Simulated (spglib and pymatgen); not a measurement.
Space group Pnma (No. 62); a = 6.8398 Å, b = 4.3868 Å, c = 7.5805 Å, α = 90.00°, β = 90.00°, γ = 90.00°

| atom | site | symmetry | x | y | z |
|---|---|---|---|---|---|
| Er | 4c | .m. | 0.0135 | 0.7500 | 0.3005 |
| Ga | 4c | .m. | 0.3259 | 0.2500 | 0.4238 |
| Pt | 4c | .m. | 0.2232 | 0.2500 | 0.0968 |

Problem. List the spots of the zero-order Laue zone for the beam along [001].

Solution. one of each Friedel pair, out to 0.91 1/Å (kinematic intensities, thin crystal, no double diffraction; above 0.5 % of the strongest):

```tsv
hkl	g (1/Å)	d (Å)	I (%)
200	0.292	3.420	2.6
210	0.371	2.697	1.5
2 -1 0	0.371	2.697	1.5
020	0.456	2.193	100
220	0.542	1.846	1.5
2 -2 0	0.542	1.846	1.5
400	0.585	1.710	25
410	0.628	1.593	2.2
4 -1 0	0.628	1.593	2.2
420	0.742	1.349	16
4 -2 0	0.742	1.349	16
600	0.877	1.140	2.8
430	0.900	1.111	1.1
4 -3 0	0.900	1.111	1.1
040	0.912	1.097	27
```

Coordinates from mp-1102669 of the Materials Project (computed, not measured). (spglib and pymatgen; tolerance 0.01 Å.)
